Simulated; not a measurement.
# Decaying states in the gap of Rb2NaAlCl3F3

A new crystal, Rb2NaAlCl3F3: structure, gap and complex bands. It is built by putting Cl for part of the F in the Rb2NaAlF6 structure of space group Fm-3m, with the volume rescaled by atomic radii. The parent structure comes from the Materials Project.

Program: an electronic-structure code. Level of theory: r2SCAN DFT, plane waves, PAW files, in the first sound run; inputs show where later runs differ. Results are calculated unless marked as measured.

The structure was built from a prototype and need not be the compound's stable phase.

## 1. The structure

Symmetry: Fmm2, No. 42, orthorhombic system. The conventional cell has a = 8.913 Å, b = 8.913 Å, c = 8.913 Å, α = 90.00°, β = 90.00°, γ = 90.00°. Nearest to Rb lie 6 F at 3.16 Å and 6 Cl at 3.16 Å. Na has 3 Cl at 2.51 Å and 3 F at 2.51 Å nearest. Al has 3 Cl at 1.95 Å and 3 F at 1.95 Å nearest. Cl has 1 Al at 1.95 Å and 1 Na at 2.51 Å and 4 Rb at 3.16 Å nearest. Nearest to F lie 1 Al at 1.95 Å and 1 Na at 2.51 Å and 4 Rb at 3.16 Å. It derives from Rb2NaAlF6. Cl for part of the F in the Rb2NaAlF6 structure of space group Fm-3m. Farther neighbours and most contacts between anions are not listed.

## 2. Relaxing the new crystal

The substituted atoms don't fit the parent's cell, so cell and atoms relax together. A small smearing keeps the run stable in case the gap closes on the way.

File input.yaml:

```yaml
crystal:
  lattice:
    - [0.0, 4.4567403532, 4.4567403532]
    - [4.4567403532, 0.0, 4.4567403532]
    - [4.4567403532, 4.4567403532, 0.0]
  atoms:
    - { symbol: Rb, position: [0.75, 0.75, 0.75] }
    - { symbol: Rb, position: [0.25, 0.25, 0.25] }
    - { symbol: Na, position: [0.5, 0.5, 0.5] }
    - { symbol: Al, position: [0.0, 0.0, 0.0] }
    - { symbol: Cl, position: [0.781097, 0.218903, 0.218903] }
    - { symbol: Cl, position: [0.218903, 0.218903, 0.781097] }
    - { symbol: F, position: [0.218903, 0.781097, 0.781097] }
    - { symbol: F, position: [0.218903, 0.781097, 0.218903] }
    - { symbol: F, position: [0.781097, 0.218903, 0.781097] }
    - { symbol: Cl, position: [0.781097, 0.781097, 0.218903] }
kpoints:
  mp_grid: { grid: [4, 4, 4] }
scf:
  occupations: { method: gaussian, width: 0.03 }
hamiltonian:
  xc: r2scan
output:
  forces: true
  stress: true
relax:
  f_tol: 0.02
  max_steps: 60
  cell: {}
```

Command:

```
dft run input.yaml --threads 2 --pin off --max-ram 4096MiB --backend cpu --events-out ev --progress --plain --runs-dir out
```

Numbers of over 12 decimals in the logs are rounded to 6 here.

What it wrote:

```text
Engine: dft, aarch64-unknown-linux-gnu
Pseudopotentials: kind: paw
Pseudopotential: Rb, paw, valence charge 9, recommended cutoff 500 eV (meta_gga), Rb.paw
Pseudopotential: Na, paw, valence charge 9, recommended cutoff 500 eV (meta_gga), Na.paw
Pseudopotential: Al, paw, valence charge 3, recommended cutoff 500 eV (meta_gga), Al.paw
Pseudopotential: Cl, paw, valence charge 7, recommended cutoff 500 eV (meta_gga), Cl.paw
Pseudopotential: F, paw, valence charge 7, recommended cutoff 500 eV (meta_gga), F.paw
Functional definition: r2SCAN
  parameter k0 = 0.174
  parameter k1 = 0.065
  parameter a1 = 4.9479
  exchange = r2scan_x(k0 = k0, k1 = k1, a1 = a1)
  correlation = r2scan_c
Crystal: 10 atoms, lattice volume = 177.044 Å³
Basis set: ecut = 500 eV, 4573 PW (Γ), exchange–correlation on 192×192×192 points (64 copies of the dense FFT grid, shifted against one another)
Bands: 46, of which v1, the nominal top of the filled ones, is band 36 counted from 1 (35 counted from 0)
Symmetry: 4 space group operations
Space group: Fmm2 (ITA 42), of the structure as read, at distance tolerance 5.6e-5 Å
k-points: 18 of 64 (time reversal used)
Non-local potential: Rb, projectors of the file, l = 0: 3, l = 1: 2, l = 2: 2
Non-local potential: Na, projectors of the file, l = 0: 3, l = 1: 2, l = 2: 1
Non-local potential: Al, projectors of the file, l = 0: 2, l = 1: 2, l = 2: 1
Non-local potential: Cl, projectors of the file, l = 0: 2, l = 1: 2, l = 2: 2
Non-local potential: F, projectors of the file, l = 0: 2, l = 1: 2, l = 2: 1
PAW form: soft (Blöchl's): semilocal exchange-correlation on the pseudo side does not see the compensation charge
PAW frozen core: Rb, regenerated for the run's functional (the file was generated under x = pbe(κ = 0.804, μ = 0.219515), c = pbe(β = 0.066725))
PAW frozen core: Na, regenerated for the run's functional (the file was generated under x = pbe(κ = 0.804, μ = 0.219515), c = pbe(β = 0.066725))
PAW frozen core: Al, regenerated for the run's functional (the file was generated under x = pbe(κ = 0.804, μ = 0.219515), c = pbe(β = 0.066725))
PAW frozen core: Cl, regenerated for the run's functional (the file was generated under x = pbe(κ = 0.804, μ = 0.219515), c = pbe(β = 0.066725))
PAW frozen core: F, regenerated for the run's functional (the file was generated under x = pbe(κ = 0.804, μ = 0.219515), c = pbe(β = 0.066725))
PAW one-centre angular grid: Rb, 302 points (default); XC on 160 Gauss nodes
PAW one-centre angular grid: Na, 302 points (default); XC on 339 of its mesh's 2595 points in the sphere
PAW one-centre angular grid: Al, 302 points (default); XC on 160 Gauss nodes
PAW one-centre angular grid: Cl, 302 points (default); XC on 160 Gauss nodes
PAW one-centre angular grid: F, 302 points (default); XC on 160 Gauss nodes
Initial density: superposition of atomic densities (neutral atoms: chi_scale 0, normalization atom), corrected by the library's trained network
Initial wavefunctions: pseudopotential atomic-orbital guess
Functional: x = r2scan, c = r2scan; τ floored in thin density (d = 2e-4 eV/Å³)
SCF iter   1: F=—  HF=-14279.446825 eV  |F-HF|=—  |Δ(HF+E_count)|=         —  Δρ=7.15e-3  dr2=6.86e-2  dr2_τ=1.68e-1  ethr=1.77e-3  ⟨swp⟩=9.2  Hψ=4307  notcnv=0  defer=4
preconditioner: auto → Resta (q_TF=auto, 2.348 Å⁻¹)  ε∞=2.7  [insulator: Δε(μ)=6.242 eV  Ē_g=17.510 eV  σ=0.030 eV  W_gap=1.00  n_scr=50 (ndim 8)  ℏωp=22.7 eV  f_vac=0.027  D(μ)=0.00/eV (n_scr^D=0)  ε∞_Penn≈2.7]
SCF iter   2: F=—  HF=-14279.667408 eV  |F-HF|=—  |Δ(HF+E_count)|=   2.21e-1  Δρ=3.46e-3  dr2=8.94e-3  dr2_τ=1.58e-3  ethr=9.53e-5  ⟨swp⟩=3.1  Hψ=1772  notcnv=0  defer=77
SCF iter   3: F=—  HF=-14279.665018 eV  |F-HF|=—  |Δ(HF+E_count)|=   2.39e-3  Δρ=1.25e-3  dr2=1.62e-3  dr2_τ=1.88e-4  ethr=1.24e-5  ⟨swp⟩=3.0  Hψ=1492  notcnv=0  defer=59
automatic band count: iteration 3 solves 45 bands in place of 46: the levels show a gap, and the empty bands left out lie too high to hold charge; the band table lists the bands solved (type scf.n_extra_bands for more)
SCF iter   4: F=—  HF=-14279.664836 eV  |F-HF|=—  |Δ(HF+E_count)|=   1.82e-4  Δρ=2.86e-4  dr2=7.19e-5  dr2_τ=1.17e-5  ethr=2.25e-6  ⟨swp⟩=2.0  Hψ=1056  notcnv=0  defer=59
SCF iter   5: F=—  HF=-14279.664688 eV  |F-HF|=—  |Δ(HF+E_count)|=   1.48e-4  Δρ=5.78e-5  dr2=5.04e-6  dr2_τ=7.64e-7  ethr=9.99e-8  ⟨swp⟩=2.0  Hψ=1269  notcnv=0  defer=59
SCF iter   6: F=—  HF=-14279.664690 eV  |F-HF|=—  |Δ(HF+E_count)|=   1.85e-6  Δρ=1.98e-5  dr2=4.77e-7  dr2_τ=7.14e-8  ethr=7.01e-9  ⟨swp⟩=2.2  Hψ=1237  notcnv=0  defer=59
SCF iter   7: F=-14279.664690 eV  HF=-14279.664690 eV  |F-HF|=3.19e-8  |Δ(HF+E_count)|=   1.40e-7  Δρ=8.68e-6  dr2=8.50e-8  dr2_τ=9.16e-9  ethr=1.39e-10  ⟨swp⟩=5.0  Hψ=3084  notcnv=0
SCF 1 converged in 7 iterations: F = -14279.664690 eV  dr2 = 8.50e-8
  greatest PAW one-centre occupation: 1.000 electrons in one spin orbital (limit 2), on the Na atom at site 2 (counted from 0), in its partial waves of l = 0
relax step   1: F+E_penalty+E_count = -14279.66469032 eV  Δ(F+E_penalty+E_count) = +0.000e0 eV  max|allowed force component| = 6.831e0 eV/Å  Δτ_max = 0.0000 Å  P = +14.288 GPa  Ω = 177.044 Å³  (7 SCF iters, dr2 threshold 1.00e-7 eV, accepted)
Crystal: 10 atoms, lattice volume = 190.749 Å³
Basis set: ecut = 500 eV, 4853 PW (Γ), exchange–correlation on 192×192×192 points (64 copies of the dense FFT grid, shifted against one another)
Initial density: handed on by an earlier stage of this run
Initial wavefunctions: those handed on with the density
iter 1 solved again at ethr=4.70e-4 eV; its pass at ethr=3.10e-3 eV (dr2=3.38e-1 eV) is discarded
SCF iter   1: F=—  HF=-14281.664772 eV  |F-HF|=—  |Δ(HF+E_count)|=         —  Δρ=1.44e-2  dr2=3.41e-1  dr2_τ=1.61e0  ethr=4.70e-4  ⟨swp⟩=1.1  Hψ=4224  notcnv=0
automatic band count: iteration 1 solves 41 bands in place of 46: the levels show a gap, and the empty bands left out lie too high to hold charge; the band table lists the bands solved (type scf.n_extra_bands for more)
preconditioner: auto → Resta (q_TF=auto, 2.319 Å⁻¹)  ε∞=2.8  [insulator: Δε(μ)=5.926 eV  Ē_g=16.275 eV  σ=0.030 eV  W_gap=1.00  n_scr=42 (ndim 8)  ℏωp=21.8 eV  f_vac=0.041  D(μ)=0.00/eV (n_scr^D=0)  ε∞_Penn≈2.8]
SCF iter   2: F=—  HF=-14282.457398 eV  |F-HF|=—  |Δ(HF+E_count)|=   7.93e-1  Δρ=7.71e-3  dr2=7.79e-2  dr2_τ=5.38e-3  ethr=4.70e-4  ⟨swp⟩=3.8  Hψ=1541  notcnv=0
SCF iter   3: F=—  HF=-14282.440404 eV  |F-HF|=—  |Δ(HF+E_count)|=   1.70e-2  Δρ=3.71e-3  dr2=1.79e-2  dr2_τ=1.91e-3  ethr=1.08e-4  ⟨swp⟩=3.2  Hψ=1536  notcnv=0  defer=5
[...]
relax step   6: F+E_penalty+E_count = -14283.43971566 eV  Δ(F+E_penalty+E_count) = -3.111e-2 eV  max|allowed force component| = 9.936e-2 eV/Å  Δτ_max = 0.0340 Å  P = +0.130 GPa  Ω = 206.812 Å³  energy of the carried Pulay correction = -8.801e-3 eV  (7 SCF iters, dr2 threshold 1.00e-6 eV, accepted)
relax step   7: F+E_penalty+E_count = -14283.44493066 eV  Δ(F+E_penalty+E_count) = -5.215e-3 eV  max|allowed force component| = 1.495e-1 eV/Å  Δτ_max = 0.0475 Å  P = +0.018 GPa  Ω = 207.521 Å³  energy of the carried Pulay correction = -8.985e-3 eV  (6 SCF iters, dr2 threshold 6.17e-7 eV, accepted)
relax step   8: F+E_penalty+E_count = -14283.45270771 eV  Δ(F+E_penalty+E_count) = -7.777e-3 eV  max|allowed force component| = 1.215e-1 eV/Å  Δτ_max = 0.1335 Å  P = -0.009 GPa  Ω = 208.739 Å³  energy of the carried Pulay correction = -9.298e-3 eV  (7 SCF iters, dr2 threshold 1.00e-6 eV, accepted)
relax step   9: F+E_penalty+E_count = -14283.45414798 eV  Δ(F+E_penalty+E_count) = -1.440e-3 eV  max|allowed force component| = 3.975e-2 eV/Å  Δτ_max = 0.0308 Å  P = +0.020 GPa  Ω = 209.531 Å³  energy of the carried Pulay correction = -9.500e-3 eV  (6 SCF iters, dr2 threshold 9.22e-7 eV, accepted)
relax step  10: F+E_penalty+E_count = -14283.45475426 eV  Δ(F+E_penalty+E_count) = -6.063e-4 eV  max|allowed force component| = 1.490e-2 eV/Å  Δτ_max = 0.0165 Å  P = -0.037 GPa  Ω = 209.494 Å³  energy of the carried Pulay correction = -9.491e-3 eV  (6 SCF iters, dr2 threshold 9.88e-8 eV, accepted)
relax step  11: F+E_penalty+E_count = -14283.45482991 eV  Δ(F+E_penalty+E_count) = -7.565e-5 eV  max|allowed force component| = 1.206e-2 eV/Å  Δτ_max = 0.0033 Å  P = -0.016 GPa  Ω = 209.431 Å³  energy of the carried Pulay correction = -9.475e-3 eV  (6 SCF iters, dr2 threshold 9.24e-9 eV, accepted)
relax step  12: F+E_penalty+E_count = -14283.47422124 eV  Δ(F+E_penalty+E_count) = -1.939e-2 eV  max|allowed force component| = 1.241e-2 eV/Å  Δτ_max = 0.0000 Å  P = +0.142 GPa  Ω = 209.431 Å³  stress off target by 2.70e-1 GPa  SCF on the basis re-selected at this cell (its energy is not comparable with the rows above)  (8 SCF iters)
relax step  13: F+E_penalty+E_count = -14283.47598540 eV  Δ(F+E_penalty+E_count) = -1.764e-3 eV  max|allowed force component| = 3.003e-2 eV/Å  Δτ_max = 0.0485 Å  P = +0.001 GPa  Ω = 211.438 Å³  energy of the carried Pulay correction = -5.016e-4 eV  (7 SCF iters, dr2 threshold 1.82e-7 eV, accepted)
relax step  14: F+E_penalty+E_count = -14283.47609390 eV  Δ(F+E_penalty+E_count) = -1.085e-4 eV  max|allowed force component| = 1.794e-2 eV/Å  Δτ_max = 0.0053 Å  P = +0.013 GPa  Ω = 211.548 Å³  energy of the carried Pulay correction = -5.177e-4 eV  (6 SCF iters, dr2 threshold 5.64e-8 eV, accepted)
iter 1 solved again at ethr=2.11e-7 eV; its pass at ethr=3.10e-3 eV (dr2=1.52e-4 eV) is discarded
SCF iter   1: F=—  HF=-14283.476609 eV  |F-HF|=—  |Δ(HF+E_count)|=         —  Δρ=8.35e-5  dr2=5.17e-7  dr2_τ=1.65e-6  ethr=2.11e-7  ⟨swp⟩=3.8  Hψ=6562  notcnv=0
preconditioner: auto → Resta (q_TF=auto, 2.280 Å⁻¹)  ε∞=2.9  [insulator: Δε(μ)=5.749 eV  Ē_g=13.706 eV  σ=0.030 eV  W_gap=1.00  n_scr=42 (ndim 8)  ℏωp=18.8 eV  f_vac=0.070  D(μ)=0.00/eV (n_scr^D=0)  ε∞_Penn≈2.9]
SCF iter   2: F=—  HF=-14283.476578 eV  |F-HF|=—  |Δ(HF+E_count)|=   3.05e-5  Δρ=4.22e-5  dr2=1.36e-7  dr2_τ=2.10e-6  ethr=7.18e-10  ⟨swp⟩=3.1  Hψ=1544  notcnv=0
SCF iter   3: F=—  HF=-14283.476580 eV  |F-HF|=—  |Δ(HF+E_count)|=   1.60e-6  Δρ=3.38e-6  dr2=1.04e-8  dr2_τ=4.42e-9  ethr=1.89e-10  ⟨swp⟩=2.0  Hψ=1458  notcnv=0
SCF iter   4: F=—  HF=-14283.476580 eV  |F-HF|=—  |Δ(HF+E_count)|=   3.83e-9  Δρ=7.09e-7  dr2=6.42e-10  dr2_τ=1.68e-10  ethr=1.44e-11  ⟨swp⟩=2.1  Hψ=1367  notcnv=0
SCF iter   5: F=—  HF=-14283.476580 eV  |F-HF|=—  |Δ(HF+E_count)|=  4.67e-10  Δρ=2.93e-7  dr2=1.65e-10  dr2_τ=2.01e-11  ethr=1.00e-12  ⟨swp⟩=5.0  Hψ=3060  notcnv=0
SCF iter   6: F=-14283.476580 eV  HF=-14283.476580 eV  |F-HF|=3.64e-12  |Δ(HF+E_count)|=  7.46e-11  Δρ=5.55e-8  dr2=1.10e-11  dr2_τ=1.11e-12  ethr=1.00e-12  ⟨swp⟩=4.0  Hψ=2628  notcnv=0
SCF 15 converged in 6 iterations: F = -14283.476580 eV  dr2 = 1.10e-11
relax step  15: F+E_penalty+E_count = -14283.47657978 eV  Δ(F+E_penalty+E_count) = -4.859e-4 eV  max|allowed force component| = 1.805e-2 eV/Å  Δτ_max = 0.0000 Å  P = +0.011 GPa  Ω = 211.548 Å³  stress off target by 3.53e-2 GPa  SCF on the basis re-selected at this cell (its energy is not comparable with the rows above)  (6 SCF iters)
basis re-selected at this cell: Δ(F+E_penalty+E_count) = -4.859e-4 eV, ΔP = -0.002 GPa vs the last step (what re-selecting the basis moved, of the pressure what is left beyond the Pulay correction that the steps carried, after the strain that the cell walked since its last selection, with what the two solves' SCF thresholds leave and, on support functions, any second-order correction that the steps lacked; it is no m [...]
SCF converged after 6 iterations
Free energy (F): -14283.476580 eV
Harris-Foulkes:  -14283.476580 eV  (|F-HF|=3.64e-12)
Internal energy: -14283.476580 eV  (E = F + TS)
E sigma→0 (E₀):  -14283.476580 eV
Fermi energy:    4.654400 eV
--- Per-component energies (eV) ---
  E_band       = -592.762415
  E_kinetic    = 1647.700497
  E_local      = -5130.968510  (includes V_loc(G=0)·N_el)
  E_nonlocal   = 771.438866
  E_hartree    = 1761.962569
  E_xc         = -878.693937
  E_vxc        = -1149.948948  (∫ρ·V_xc dr)
  E_paw        = -8619.337996  (= ΣΔE_a)
  E_vpaw       = -325.637550  (= ΣTr[D̂ρ^β])
  E_aug_tail   = 0.003194  (compensation charges beyond the density's cutoff)
  E_vtau       = 70.724891  (kinetic-family band-sum trace: ∫τ·v_τ [+ j·A + Jᵃ·Aᵃ] dr)
  E_ewald      = -3834.697638
  E_core_change = -0.883625  (= ΣΔE_core)
  E_smearing   = -0.000000  (= −TS)
  E_closure    = -0.000000  (closes the sum)
  Σ components = -14283.476580   (vs F -14283.476580, Δ=0.00e0)
--- Forces (eV/Å), atoms counted from 1 ---
  atom   1  Rb     0.00013607     0.00000000     0.00000000
  atom   2  Rb     0.00013607     0.00000000     0.00000000
  atom   3  Na     0.00422909     0.00000000     0.00000000
  atom   4  Al    -0.00926730     0.00000000     0.00000000
  atom   5  Cl    -0.01804679     0.00000000     0.00000000
  atom   6  Cl     0.00551603     0.00000000    -0.00338164
  atom   7  F     -0.00256013     0.00000000     0.00000000
  atom   8  F      0.00716155     0.00222161     0.00000000
  atom   9  F      0.00716155    -0.00222161     0.00000000
  atom  10  Cl     0.00551603     0.00000000     0.00338164
  max |Σ_I F_I| component: 1.78e-5 eV/Å
--- Stress (GPa, compression-positive) ---
       -0.000273       0.000000       0.000000
        0.000000       0.035267       0.000000
        0.000000       0.000000      -0.000950
  P = ⅓ Tr σ = 0.0113 GPa (0.113 kbar)
--- Relaxed structure (13 steps of the walk, 13 accepted, 2 SCFs on fresh bases) ---
  F+E_penalty+E_count = -14283.47657978 eV   max|allowed force component| = 1.805e-2 eV/Å   (the final SCF, on the basis selected at the relaxed cell)
  cell:  # Å, volume = 211.5484 Å³
    - [0.0, 4.068718, 5.115926]
    - [5.081570, 0.0, 5.115926]
    - [5.081570, 4.068718, 0.0]
  atoms:
    - { symbol: Rb, position: [0.751481, 0.748519, 0.748519] }
    - { symbol: Rb, position: [0.251481, 0.248519, 0.248519] }
    - { symbol: Na, position: [0.501718, 0.498282, 0.498282] }
    - { symbol: Al, position: [0.018151, -0.018151, -0.018151] }
    - { symbol: Cl, position: [0.770577, 0.229423, 0.229423] }
    - { symbol: Cl, position: [0.239678, 0.231617, 0.760322] }
    - { symbol: F, position: [0.191267, 0.808733, 0.808733] }
    - { symbol: F, position: [0.218002, 0.781998, 0.210735] }
    - { symbol: F, position: [0.789265, 0.210735, 0.781998] }
    - { symbol: Cl, position: [0.768383, 0.760322, 0.231617] }
```

Wall time 3.7 min (2 threads of Arm Neoverse V2, shared host); peak memory 1 GiB; 7.4 min of CPU time.

The steps of the relaxation:

```csv
step,energy less that of the first step (eV),largest force component (eV/Å),pressure (GPa),volume (Å³)
1,0.0000,6.8308,14.29,177.04
2,-2.7716,2.3861,3.05,190.75
3,-3.3956,1.4089,0.42,200.08
4,-3.6949,0.5748,1.13,197.83
5,-3.7439,0.2251,-0.78,211.97
6,-3.7750,0.0994,0.13,206.81
7,-3.7802,0.1495,0.02,207.52
8,-3.7880,0.1215,-0.01,208.74
9,-3.7895,0.0398,0.02,209.53
10,-3.7901,0.0149,-0.04,209.49
11,-3.7901,0.0121,-0.02,209.43
12*,-3.8095,0.0124,0.14,209.43
13,-3.8113,0.0300,0.00,211.44
14,-3.8114,0.0179,0.01,211.55
15*,-3.8119,0.0180,0.01,211.55
```

Relaxation steps marked * repeat the geometry before them on a plane-wave basis chosen anew for their cell, so energy and pressure can jump there.

The run keeps the 4 symmetry operations that it works with, so distortions that break them were not tested.

```csv
cell as run,before,after,change
a (Å),6.303,6.537,+3.7 %
b (Å),6.303,7.211,+14.4 %
c (Å),6.303,6.510,+3.3 %
α (°),60.00,56.63,-5.6 %
β (°),60.00,67.10,+11.8 %
γ (°),60.00,56.27,-6.2 %
volume (Å³/atom),17.70,21.15,+19.5 %
```

The atoms that moved most (Å, as changes of fractional coordinates times the final cell):

```csv
atom,dx,dy,dz,length
F7,0.281,0.000,0.000,0.281
Al4,-0.184,0.000,0.000,0.184
Cl6,-0.041,0.000,0.171,0.176
Cl10,-0.041,0.000,-0.171,0.176
Cl5,0.107,0.000,0.000,0.107
F9,-0.037,0.037,0.000,0.052
F8,-0.037,-0.037,0.000,0.052
Na3,-0.017,0.000,0.000,0.017
```

Numbers from this step:

```yaml
free_energy: -14283.4766 eV
fermi_energy: 4.654 eV
pressure: 0.01135 GPa
```

The largest force component on a free atom ends at 0.018 eV/Å.

[end of part 1 of 3]

[Logs are printed without paths, hosts, clocks, repeated set-up lines and the standing remarks that a program may print on its own settings, such as how far it seeks lower states.]

[Hosts, paths, dates, database ids (printed as entryN), source tags and the programs' standing remarks are cut or masked in the printed files.]

[New means built here by substitution; the compound itself may be known and measured.]
